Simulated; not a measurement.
# Ba3PN (model cell, started as antiperovskite): following an unstable mode

Which phase does Ba3PN (model cell, started as antiperovskite) fall into along its unstable mode, and how much energy does it gain?

Method: DFT PBEsol, scalar-relativistic, plane waves, PAW; PAW set soft_1.

The structure was built from a prototype and need not be the compound's stable phase.

## (1) Starting point

It takes space group Pm-3m (No. 221, cubic). Conventional cell: a = 5.312 Å, b = 5.312 Å, c = 5.312 Å, α = 90.00°, β = 90.00°, γ = 90.00°. Nearest to P lie 12 Ba at 3.76 Å. Nearest to N lie 6 Ba at 2.66 Å. Ba has 2 N at 2.66 Å and 8 Ba at 3.76 Å and 4 P at 3.76 Å nearest. Farther neighbours and most contacts between anions are not listed.

## (2) Response at finite wavevector

The cell comes from relaxations at this level that are not shown. Stability and thermal properties need the whole zone. Linear response on a 2×2×2 q mesh gives force constants as far as a supercell of that size would.

The input, input.yaml:

```yaml
crystal:
  lattice:
    - [5.3115276496, 0.0, 0.0]
    - [0.0, 5.3115276496, 0.0]
    - [0.0, 0.0, 5.3115276496]
  atoms:
    - { symbol: P, position: [0.0, 0.0, 0.0] }
    - { symbol: "N", position: [0.5, 0.5, 0.5] }
    - { symbol: Ba, position: [0.5, 0.5, 0.0] }
    - { symbol: Ba, position: [0.5, 0.0, 0.5] }
    - { symbol: Ba, position: [0.0, 0.5, 0.5] }
kpoints:
  mp_grid: { grid: [8, 8, 8] }
hamiltonian:
  xc: pbesol
  pseudopotentials: { kind: paw, paw: { folder: soft_1 }, xc_functional: pbe }
scf:
  occupations: { method: methfessel_paxton, width: 0.2 }
output:
  eigenvalues: true
phonons:
  method: dfpt
  qmesh: [2, 2, 2]
  temperatures: { t_max: 1000, t_step: 50 }
  qpath:
    path:
      - [[0.0, 0.0, 0.0], [0.0, 0.5, 0.0], [0.5, 0.5, 0.0], [0.0, 0.0, 0.0], [0.5, 0.5, 0.5], [0.0, 0.5, 0.0]]
      - [[0.5, 0.5, 0.5], [0.5, 0.5, 0.0]]
    npoints: 10
```

On the command line:

```bash
$ dft run input.yaml --threads 4 --pin off --max-ram 16384MiB --backend cpu --events-out ev --progress --plain --runs-dir out
```

Numbers of over 12 decimals in the logs are rounded to 6 here.

Output:

```text
Engine: dft, aarch64-unknown-linux-gnu
Pseudopotentials: kind: paw
Pseudopotential: P, paw, valence charge 5, recommended cutoff 420 eV (normal), soft_1/P.paw
Pseudopotential: N, paw, valence charge 5, recommended cutoff 420 eV (normal), soft_1/N.paw
Pseudopotential: Ba, paw, valence charge 10, recommended cutoff 420 eV (normal), soft_1/Ba.paw
Functional definition: PBEsol
  exchange = pbesol_x
  correlation = pbesol_c
Crystal: 5 atoms, lattice volume = 149.851 Å³
Basis set: ecut = 420 eV, 2945 PW (Γ), exchange–correlation on 72×72×72 points (8 copies of the dense FFT grid, shifted against one another)
Bands: 25, of which v1, the nominal top of the filled ones, is band 20 counted from 1 (19 counted from 0)
Symmetry: 48 space group operations
k-points: 35 of 512
Non-local potential: P, projectors of the file, l = 0: 2, l = 1: 2, l = 2: 1
Non-local potential: N, projectors of the file, l = 0: 2, l = 1: 2, l = 2: 1
Non-local potential: Ba, projectors of the file, l = 0: 3, l = 1: 2, l = 2: 2, l = 3: 2
PAW form: soft (Blöchl's): semilocal exchange-correlation on the pseudo side does not see the compensation charge
PAW frozen core: P, regenerated for the run's functional, and the local potential with it (the file was generated under x = pbe(κ = 0.804, μ = 0.219515), c = pbe(β = 0.066725))
PAW frozen core: N, regenerated for the run's functional, and the local potential with it (the file was generated under x = pbe(κ = 0.804, μ = 0.219515), c = pbe(β = 0.066725))
PAW frozen core: Ba, regenerated for the run's functional, and the local potential with it (the file was generated under x = pbe(κ = 0.804, μ = 0.219515), c = pbe(β = 0.066725))
PAW one-centre angular grid: P, 110 points (default); XC on 64 Gauss nodes
PAW one-centre angular grid: N, 110 points (default); XC on 64 Gauss nodes
PAW one-centre angular grid: Ba, 194 points (default); XC on 64 Gauss nodes
Initial density: superposition of atomic densities (chi_scale 0.1, normalization cell, long waves kept (reshape's long-wave potential 0.00 eV rms))
Initial wavefunctions: pseudopotential atomic-orbital guess
Functional: x = pbesol(κ = 0.804, μ = 0.123457), c = pbesol(β = 0.046)
SCF iter   1: F=—  HF=-18710.704558 eV  |F-HF|=—  |Δ(HF+E_count)|=         —  Δρ=2.30e-2  dr2=1.98e0  ethr=3.10e-3  ⟨swp⟩=9.3  Hψ=10738  notcnv=0
automatic band count: the SCF goes on with 30 bands, as 25 were too few: the levels above may hold too much charge
preconditioner: auto → Resta (q_TF=auto, 2.189 Å⁻¹)  ε∞=3.3  [insulator: Δε(μ)=0.269 eV  Ē_g=11.606 eV  σ=0.200 eV  W_gap=0.73  n_scr=26 (ndim 8)  ℏωp=17.7 eV  f_vac=0.000  D(μ)=0.07/eV (n_scr^D=0)  ε∞_Penn≈3.3]
SCF iter   2: F=—  HF=-18710.340832 eV  |F-HF|=—  |Δ(HF+E_count)|=   3.64e-1  S|Δr|=    0.00e0  Δρ=1.73e-2  dr2=4.41e-1  ethr=3.10e-3  ⟨swp⟩=2.1  Hψ=1765  notcnv=0  defer=110
preconditioner: auto → Kerker (q_TF=auto, 2.189 Å⁻¹)  [metal: Δε(μ)=0.118 eV  Ē_g=11.468 eV  σ=0.200 eV  W_gap=0.46  n_scr=26 (ndim 8)  ℏωp=17.7 eV  f_vac=0.000  D(μ)=0.15/eV (n_scr^D=0)]
SCF iter   3: F=—  HF=-18710.275488 eV  |F-HF|=—  |Δ(HF+E_count)|=   6.53e-2  S|Δr|=    0.00e0  Δρ=7.36e-3  dr2=1.55e-1  ethr=1.10e-3  ⟨swp⟩=2.0  Hψ=1460  notcnv=0  defer=110
SCF iter   4: F=—  HF=-18710.253933 eV  |F-HF|=—  |Δ(HF+E_count)|=   2.16e-2  S|Δr|=    0.00e0  Δρ=2.00e-3  dr2=1.10e-2  ethr=3.87e-4  ⟨swp⟩=2.2  Hψ=1577  notcnv=0  defer=110
SCF iter   5: F=—  HF=-18710.253629 eV  |F-HF|=—  |Δ(HF+E_count)|=   3.04e-4  S|Δr|=    0.00e0  Δρ=4.55e-4  dr2=5.81e-4  ethr=2.74e-5  ⟨swp⟩=2.3  Hψ=1493  notcnv=0  defer=109
SCF iter   6: F=—  HF=-18710.253727 eV  |F-HF|=—  |Δ(HF+E_count)|=   9.74e-5  S|Δr|=    0.00e0  Δρ=1.36e-4  dr2=4.60e-5  ethr=1.45e-6  ⟨swp⟩=3.0  Hψ=1605  notcnv=0  defer=109
SCF iter   7: F=—  HF=-18710.253740 eV  |F-HF|=—  |Δ(HF+E_count)|=   1.37e-5  S|Δr|=    0.00e0  Δρ=3.17e-5  dr2=2.86e-6  ethr=1.15e-7  ⟨swp⟩=2.0  Hψ=1149  notcnv=0  defer=109
SCF iter   8: F=—  HF=-18710.253739 eV  |F-HF|=—  |Δ(HF+E_count)|=   1.70e-6  S|Δr|=    0.00e0  Δρ=6.67e-6  dr2=7.91e-8  ethr=7.15e-9  ⟨swp⟩=2.1  Hψ=1185  notcnv=0  defer=109
SCF iter   9: F=—  HF=-18710.253739 eV  |F-HF|=—  |Δ(HF+E_count)|=   5.13e-9  S|Δr|=    0.00e0  Δρ=1.32e-6  dr2=4.17e-9  ethr=1.98e-10  ⟨swp⟩=2.5  Hψ=1388  notcnv=0  defer=109
SCF iter  10: F=—  HF=-18710.253739 eV  |F-HF|=—  |Δ(HF+E_count)|=  3.97e-10  S|Δr|=    0.00e0  Δρ=2.37e-7  dr2=1.43e-10  ethr=1.04e-11  ⟨swp⟩=2.4  Hψ=1400  notcnv=0  defer=109
SCF iter  11: F=-18710.253739 eV  HF=-18710.253739 eV  |F-HF|=7.28e-12  |Δ(HF+E_count)|=  3.64e-12  S|Δr|=    0.00e0  Δρ=5.42e-8  dr2=7.02e-12  ethr=1.00e-12  ⟨swp⟩=14.7  Hψ=7371  notcnv=0
SCF 1 converged in 11 iterations: F = -18710.253739 eV  dr2 = 7.02e-12
  greatest PAW one-centre occupation: 0.956 electrons in one spin orbital (limit 2), on the Ba atom at site 4 (counted from 0), in its partial waves of l = 0
Initial density: read from a saved state, or passed on in memory by an earlier SCF of this step, an earlier step, the calling program or the single point that the run made first
iter 1 solved again at ethr=2.55e-6 eV; its pass at ethr=3.10e-3 eV (dr2=1.02e-3 eV) is discarded
SCF iter   1: F=—  HF=-18710.253736 eV  |F-HF|=—  |Δ(HF+E_count)|=         —  Δρ=2.63e-6  dr2=1.10e-8  ethr=2.55e-6  ⟨swp⟩=3.4  Hψ=6921  notcnv=0
eigensolver tolerance schedule: the retry pair's looser diagonalisation over-reported the residual by 93004.64 of it (diagonalisation noise at an unbounded share of the residual, at the tolerance the schedule requests for it); recorded, not acted on — ethr = c·dr2/N_el stays at c = 1.0e-1
preconditioner: auto → Kerker (q_TF=auto, 2.189 Å⁻¹)  [metal: Δε(μ)=0.084 eV  Ē_g=10.406 eV  σ=0.200 eV  W_gap=0.34  n_scr=26 (ndim 8)  ℏωp=17.7 eV  f_vac=0.000  D(μ)=0.45/eV (n_scr^D=0)]
SCF iter   2: F=—  HF=-18710.253739 eV  |F-HF|=—  |Δ(HF+E_count)|=   2.30e-6  S|Δr|=    0.00e0  Δρ=1.25e-6  dr2=2.73e-9  ethr=2.74e-11  ⟨swp⟩=4.1  Hψ=2512  notcnv=0
SCF iter   3: F=—  HF=-18710.253739 eV  |F-HF|=—  |Δ(HF+E_count)|=  4.98e-10  S|Δr|=    0.00e0  Δρ=8.33e-7  dr2=1.15e-9  ethr=6.83e-12  ⟨swp⟩=1.0  Hψ=875  notcnv=0
SCF iter   4: F=—  HF=-18710.253739 eV  |F-HF|=—  |Δ(HF+E_count)|=  2.15e-10  S|Δr|=    0.00e0  Δρ=5.70e-7  dr2=5.36e-10  ethr=2.88e-12  ⟨swp⟩=1.0  Hψ=876  notcnv=0
SCF iter   5: F=—  HF=-18710.253739 eV  |F-HF|=—  |Δ(HF+E_count)|=  9.09e-11  S|Δr|=    0.00e0  Δρ=3.94e-7  dr2=2.54e-10  ethr=1.34e-12  ⟨swp⟩=1.0  Hψ=875  notcnv=0
SCF iter   6: F=—  HF=-18710.253739 eV  |F-HF|=—  |Δ(HF+E_count)|=  5.09e-11  S|Δr|=    0.00e0  Δρ=2.42e-7  dr2=9.76e-11  ethr=1.00e-12  ⟨swp⟩=1.0  Hψ=875  notcnv=0
SCF iter   7: F=—  HF=-18710.253739 eV  |F-HF|=—  |Δ(HF+E_count)|=  1.09e-11  S|Δr|=    0.00e0  Δρ=1.94e-7  dr2=6.26e-11  ethr=1.00e-12  ⟨swp⟩=1.0  Hψ=875  notcnv=0
SCF iter   8: F=-18710.253739 eV  HF=-18710.253739 eV  |F-HF|=3.64e-12  |Δ(HF+E_count)|=  2.18e-11  S|Δr|=    0.00e0  Δρ=3.51e-8  dr2=2.28e-12  ethr=1.00e-12  ⟨swp⟩=2.2  Hψ=2699  notcnv=0
SCF 2 converged in 8 iterations: F = -18710.253739 eV  dr2 = 2.28e-12
NSCF: frozen V_eff on 35 k-points
NSCF: frozen V_eff on 125 k-points
DFPT response loops at q = (0, 0, 0) (fractional): preconditioner auto → Kerker (q_TF=auto, 2.189 Å⁻¹) (partly filled bands, converged f_vac=0.000); β = 1.00, the filter's whole step (`scf.mixing.beta` (0.50) is not read by the response loops under this deck's `scf.mixing.preconditioner`; to damp them name `kerker` or `kerker_dos`, under which they read `scf.mixing.beta`, and type it under 1.00, their step now; both keys bind the ground state too); Broyden in place of MSR1
NSCF: frozen V_eff on 250 k-points
DFPT response loops at q = (0, 0, -0.5) (fractional): mixed as the last ones told, above
NSCF: frozen V_eff on 250 k-points
DFPT response loops at q = (0, -0.5, -0.5) (fractional): mixed as the last ones told, above
NSCF: frozen V_eff on 250 k-points
DFPT response loops at q = (-0.5, -0.5, -0.5) (fractional): mixed as the last ones told, above
SCF converged after 11 iterations
Stability not checked: this state was not tested for a lower state beside it, because cold or Methfessel-Paxton smearing, or corrected tetrahedra, fill the levels in a way that the test cannot read (fill_not_monotonic; see scf.lower_state_search)
Free energy (F): -18710.253739 eV
Harris-Foulkes:  -18710.253739 eV  (|F-HF|=7.28e-12)
Internal energy: -18710.258411 eV  (E = F + TS)
E sigma→0 (E₀):  -18710.254907 eV
Entropy (-TS):   0.004672 eV (0.934 meV/atom)
Fermi energy:    8.750875 eV
Step filling:    the computed levels leave a gap of 0.0000 eV = 0.0 smearing widths at the electron count; against every level under it full and every level over it empty, smearing changes F+E_penalty+E_count by +1.579 meV and its σ→0 estimate by +0.411 meV
--- Per-component energies (eV) ---
  E_band       = -108.401640
  E_kinetic    = 673.301499
  E_local      = -1280.234136  (includes V_loc(G=0)·N_el)
  E_nonlocal   = 352.478881
  E_hartree    = 411.541051
  E_xc         = -720.484690
  E_vxc        = -520.487321  (∫ρ·V_xc dr)
  E_paw        = -15997.282180  (= ΣΔE_a)
  E_vpaw       = -156.543419  (= ΣTr[D̂ρ^β])
  E_aug_tail   = 0.000776  (compensation charges beyond the density's cutoff)
  E_ewald      = -2150.108120
  E_core_change = 0.528508  (= ΣΔE_core)
  E_smearing   = 0.004672  (= −TS)
  E_closure    = 0.000000  (closes the sum)
  Σ components = -18710.253739   (vs F -18710.253739, Δ=0.00e0)
--- Band table (eV; the first three rows and the last of 35) ---
  k-point 0: bands = [... 16 lower, 7.9492, 8.6628, 8.6628, 8.7738, 8.7738, 8.7738, 9.1038, 9.1038, ... 6 higher]
  k-point 1: bands = [... 16 lower, 7.8137, 8.4236, 8.6899, 8.6899, 8.8164, 8.9548, 9.1563, 9.4438, ... 6 higher]
  k-point 2: bands = [... 16 lower, 7.5865, 7.6918, 8.5970, 8.5970, 9.2483, 9.3023, 9.4240, 10.1452, ... 6 higher]
  k-point 34: bands = [... 16 lower, 6.0864, 7.6815, 7.6815, 7.6815, 10.4037, 10.4037, 10.4037, 10.4273, ... 6 higher]
--- Phonons (Γ-DFPT): 4 representative perturbations + reference (Σ response iterations 12) ---
  ASR residual: 3.703e-5 → 0.000e0 eV/Å²; symmetrization residual: 3.331e-6 eV/Å²
  ASR residual per site (eV/Å²): 1.05e-6 3.70e-5 1.70e-5 1.70e-5 1.70e-5
  Γ frequencies (cm⁻¹): -226.57 -226.57 -226.57 -59.26 -59.26 -59.26 0.00 0.00 0.00 34.21 34.21 34.21 124.50 124.50 124.50
--- Phonons (arbitrary-q DFPT): 4 irreducible q on the 2×2×2 mesh ---
  q = [0.0000, 0.0000, 0.0000] (star 1, of the zone-centre solve; hermiticity 1.25e-6, symmetrization 9.87e-14): -226.57 -226.57 -226.57 -59.26 -59.26 -59.26 0.00 0.00 0.00 34.21 34.21 34.21 124.50 124.50 124.50
  q = [0.0000, 0.0000, -0.5000] (star 3, 9 solved perturbations in 975 linear systems a pass and spin channel, the states on 125 of 512 k-point pairs; hermiticity 7.14e-7, symmetrization 2.14e-8): -118.35 -118.35 -31.51 10.22 10.22 46.52 46.52 75.34 75.34 79.42 110.04 113.17 113.17 162.10 353.58
  q = [0.0000, -0.5000, -0.5000] (star 3, 9 solved perturbations in 975 linear systems a pass and spin channel, the states on 125 of 512 k-point pairs; hermiticity 6.11e-7, symmetrization 1.60e-8): -52.81 -30.34 -30.34 25.84 25.84 87.40 87.75 88.57 102.87 112.47 112.47 152.41 161.87 351.80 351.80
  q = [-0.5000, -0.5000, -0.5000] (star 1, 4 solved perturbations in 350 linear systems a pass and spin channel, the states on 125 of 512 k-point pairs; hermiticity 1.23e-7, symmetrization 3.86e-9): -52.74 -52.74 -52.74 33.52 33.52 33.52 87.70 87.70 111.79 111.79 111.79 178.55 375.85 375.85 375.85
  sum rule: each row above includes the acoustic sum rule's correction from the zone centre's row sums; it moved no ω² by more than (0.85 cm⁻¹)²
  mesh force constants: q→R imaginary residual 6.30e-18; ASR residual 3.703e-5 → 0.000e0 eV/Å²; symmetrization residual 6.217e-15 eV/Å²
  interpolated dispersion: 62 rows × 15 modes
  density of states and harmonic sums: on the 12×12×12 q-mesh, interpolated from the force constants of a 2×2×2 supercell (no non-analytic term)
  largest difference from the sums on the solved wave vectors: F 1.78e-1 eV, S 1.94e-4 and C_V 5.23e-5 eV/K
  zero-point energy: 0.087237 eV/cell   skipped modes (ω ≤ 0): 333, of them read as no rigid motion or as one in doubt: 330 (3.932e0 modes/cell left out, lowest -226.57 cm⁻¹)   left out of the sums: 2.62e-1 of the cell's modes: C_V's classical limit lies that fraction below 3 k_B per atom; for a crystal, a wire or a layer, F and S can be off by more, and a phonons.interpolated_qmesh denser along its periods is the remedy for the sampling
```

Wall time 4 min (4 threads of Arm Neoverse V2, shared host); peak memory 1.6 GiB.

The column dr2 measures how far the density is from self-consistency, as an energy; F and HF (Harris–Foulkes) agree once it is small.

This step gave:

```
volume per atom                                         : 29.97 Å³
gap on the k-mesh                                       : 0 eV
sum-rule residual before enforcement                    : 3.70e-5 eV/Å²
lowest frequency on the path                            : -226.6 cm⁻¹
point group                                             : m-3m
highest frequency on the path or at a solved wavevector : 375.9 cm⁻¹
highest optical mode at the zone centre (no LO-TO term) : 124.5 cm⁻¹
lowest optical zone-centre mode                         : -226.6 cm⁻¹
lowest mode on the q mesh (acoustic modes at Γ apart)   : -226.6 cm⁻¹
```

Frequencies (cm⁻¹) solved at each irreducible wavevector; negative means imaginary. Frequencies by wavevector, by row:

```csv
q in reciprocal lattice units,star,mode 1,mode 2,mode 3,mode 4,mode 13,mode 14,mode 15
0 0 0,1,-226.6,-226.6,-226.6,-59.3,124.5,124.5,124.5
0 0 -0.5,3,-118.3,-118.3,-31.5,10.2,113.2,162.1,353.6
0 -0.5 -0.5,3,-52.8,-30.3,-30.3,25.8,161.9,351.8,351.8
-0.5 -0.5 -0.5,1,-52.7,-52.7,-52.7,33.5,375.9,375.9,375.9
```

Interpolated from a 2×2×2 q mesh. Phonon branches along the path, in cm⁻¹:

```csv
point,branch 1,branch 2,branch 3,branch 4,branch 12,branch 13,branch 14,branch 15
Γ,-227,-227,-227,-59,34,124,124,124
halfway,-179,-179,-49,-49,120,120,138,196
X,-118,-118,-32,10,113,113,162,354
halfway,-60,-51,-45,21,125,154,245,352
M,-53,-30,-30,26,152,162,352,352
halfway,-123,-55,-40,-38,119,143,220,224
Γ,-227,-227,-227,-59,34,124,124,124
halfway,-55,-41,-41,26,152,243,243,246
R,-53,-53,-53,34,179,376,376,376
halfway,-53,-46,-32,11,162,263,268,358
X,-118,-118,-32,10,113,113,162,354
jump to R,-53,-53,-53,34,179,376,376,376
halfway,-53,-44,-44,34,171,286,364,364
M,-53,-30,-30,26,152,162,352,352
```

Symmetry leaves 4 wavevectors to solve. The lowest mode among them, the acoustic zeros apart, lies at Γ and is imaginary, 226.6i cm⁻¹, so the energy falls along it.

## (3) The mode frozen in, largest atomic shift 0 Å

The mode followed lies at Γ with frequency 226.6i cm⁻¹ and is 3-fold degenerate, the softest among the wavevectors solved. At small amplitude the distorted cell has space group no. 38 by a symmetry search on the positions. The undistorted cell that holds it gives the zero of energy on the same k mesh.

input.yaml, the sections that differ from step 2:

```yaml
output:
  forces: true
  stress: true
  eigenvalues: true
# crystal, kpoints, hamiltonian, scf: as in step 2
# phonons: removed
```

Output:

```text
[...]
Crystal: 5 atoms, lattice volume = 149.851 Å³
Basis set: ecut = 420 eV, 2945 PW (Γ), exchange–correlation on 72×72×72 points (8 copies of the dense FFT grid, shifted against one another)
Bands: 25, of which v1, the nominal top of the filled ones, is band 20 counted from 1 (19 counted from 0)
Symmetry: 48 space group operations
[...]
k-points: 35 of 512
[...]
k-point 0: bands = [... 16 lower, 7.9493, 8.6629, 8.6629, 8.7739, 8.7739, 8.7739, 9.1038, 9.1038, ... 6 higher]
  k-point 1: bands = [... 16 lower, 7.8137, 8.4237, 8.6900, 8.6900, 8.8164, 8.9548, 9.1563, 9.4438, ... 6 higher]
  k-point 2: bands = [... 16 lower, 7.5866, 7.6918, 8.5970, 8.5970, 9.2484, 9.3023, 9.4241, 10.1452, ... 6 higher]
  k-point 34: bands = [... 16 lower, 6.0864, 7.6815, 7.6815, 7.6815, 10.4037, 10.4037, 10.4037, 10.4273, ... 6 higher]
[key lines of the parts left out:]
SCF converged after 8 iterations
Free energy (F): -18710.253739 eV
Fermi energy:    8.750930 eV
P = ⅓ Tr σ = -0.0091 GPa (-0.091 kbar)
```

It took 2.7 s on 4 threads; peak memory 0.5 GiB; 10 s of CPU time.

This step gave:

```yaml
pressure: -0.009146 GPa
energy_from_the_undistorted_cell: 0 meV/atom
```

The run ends at a pressure of -0.01 GPa.

## (4) The mode frozen in, largest atomic shift 0.22 Å

The atoms are moved along the unstable eigenvector, the largest shift by 0.22 Å, with the cell fixed.

input.yaml, the sections that differ from step 3:

```yaml
crystal:
  lattice:
    - [5.3115276496, 0.0, 0.0]
    - [0.0, 5.3115276496, 0.0]
    - [0.0, 0.0, 5.3115276496]
  atoms:
    - { symbol: P, position: [0.0, 0.0015538858, 0.0015538858] }
    - { symbol: "N", position: [0.5, 0.5292879002, 0.5292879002] }
    - { symbol: Ba, position: [0.5, 0.4985604218, -0.000458609] }
    - { symbol: Ba, position: [0.5, -0.000458609, 0.4985604218] }
    - { symbol: Ba, position: [0.0, 0.4985604218, 0.4985604218] }
# kpoints, hamiltonian, scf, output: as in step 3
```

Output:

```text
[...]
Crystal: 5 atoms, lattice volume = 149.851 Å³
Basis set: ecut = 420 eV, 2945 PW (Γ), exchange–correlation on 72×72×72 points (8 copies of the dense FFT grid, shifted against one another)
Bands: 25, of which v1, the nominal top of the filled ones, is band 20 counted from 1 (19 counted from 0)
Symmetry: 4 space group operations
[...]
k-points: 105 of 512 (time reversal used)
[...]
k-point 0: bands = [... 16 lower, 7.9652, 8.2082, 8.2311, 8.6584, 8.6921, 8.7036, 9.0848, 9.3965, ... 6 higher]
  k-point 1: bands = [... 16 lower, 7.8132, 8.1555, 8.2419, 8.5811, 8.8357, 8.9676, 9.2131, 9.7244, ... 6 higher]
  k-point 2: bands = [... 16 lower, 7.5903, 7.6768, 8.2423, 8.4915, 9.2677, 9.4135, 9.4383, 10.2645, ... 6 higher]
  k-point 104: bands = [... 16 lower, 6.1077, 7.6897, 7.6961, 7.7073, 10.3323, 10.3965, 10.4224, 10.4476, ... 6 higher]
[key lines of the parts left out:]
SCF converged after 8 iterations
Free energy (F): -18710.291245 eV
Fermi energy:    8.651444 eV
P = ⅓ Tr σ = -0.2297 GPa (-2.297 kbar)
```

The job ended after 12 s (4 threads; peak memory 0.65 GiB).

This step gave:

| Quantity | Value |
| --- | --- |
| pressure | -0.2297 GPa |
| energy from the undistorted cell | -7.499 meV/atom |

The energy, extrapolated to zero smearing, is -7.50 meV/atom against the undistorted cell.

The run ends at a pressure of -0.23 GPa, with forces up to 0.15 eV/Å.

## (5) Energy along the mode, all amplitudes (two of the runs are shown above)

An imaginary frequency means negative curvature, so the energy should fall and then rise again as anharmonic terms take over.

This step gave:

* depth at the lowest point sampled: 7.499 meV/atom
* largest atomic shift at that point: 0.22 Å

Energy from the parent against largest atomic shift:

```csv
largest atomic shift (Å),energy from the parent (meV/atom)
0.000,0
0.040,-0.446
0.080,-1.69
0.140,-4.42
0.220,-7.50
0.320,-7.15
0.450,5.49
```

Displacement at unit largest shift by atom:

```csv
atom,x (Å),y (Å),z (Å),size
P1,0.000,0.038,0.038,0.054
N2,0.000,0.707,0.707,1.000
Ba3,0.000,-0.035,-0.011,0.037
Ba4,0.000,-0.011,-0.035,0.037
Ba5,0.000,-0.035,-0.035,0.049
```

The lowest of the steps tried is at 0.22 Å, 7.50 meV/atom below the parent; the bottom of the well need not coincide with a step.

[end of part 1 of 3]

[Logs are printed without paths, hosts, clocks, repeated set-up lines and the standing remarks that a program may print on its own settings, such as how far it seeks lower states.]

[Hosts, paths, dates, database ids (printed as entryN), source tags and the programs' standing remarks are cut or masked in the printed files.]
